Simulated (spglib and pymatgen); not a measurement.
Space group P6₃mc (No. 186); a = b = 10.250 Å, c = 7.969 Å, α = β = 90.00°, γ = 120.00°

```
atom  site  symmetry       x       y       z
----  ----  --------  ------  ------  ------
K       6c       .m.  0.2935  0.1468  0.0435
K       6c       .m.  0.5281  0.0562  0.3675
Mn      2b       3m.  0.3333  0.6667  0.2513
Se      2b       3m.  0.6667  0.3333  0.0758
Se      6c       .m.  0.1948  0.3897  0.1509
```

Problem. Describe the stacking of atomic layers parallel to (001) and the surface mesh of an ideal cut.

Solution. Surface mesh 10.250 Å × 10.250 Å, angle 120.0°, area 90.98 Å². The stacking repeats (up to a lateral shift) every 7.969 Å. Layers (atoms within 0.1 Å grouped), per mesh:

| layer | height (Å) | atoms | formal charge | gap to next (Å) |
|---|---|---|---|---|
| 1 | 0.00 | K3 | +3 | 0.26 |
| 2 | 0.26 | Se | -2 | 0.60 |
| 3 | 0.86 | Se3 | -6 | 0.80 |
| 4 | 1.66 | Mn | +2 | 0.93 |
| 5 | 2.58 | K3 | +3 | 1.40 |
| 6 | 3.98 | K3 | +3 | 0.26 |
| 7 | 4.24 | Se | -2 | 0.60 |
| 8 | 4.84 | Se3 | -6 | 0.80 |
| 9 | 5.64 | Mn | +2 | 0.93 |
| 10 | 6.57 | K3 | +3 | 1.40 |

With formal charges K +1, Mn +2, Se -2: every repeat unit of whole layers carries a dipole, Tasker type III (polar); the ideal cut needs charge compensation.

The structure is the DFT-relaxed one (GGA, GGA+U or r2SCAN) of Materials Project entry mp-18481. Analysis: spglib and pymatgen, 0.01 Å.
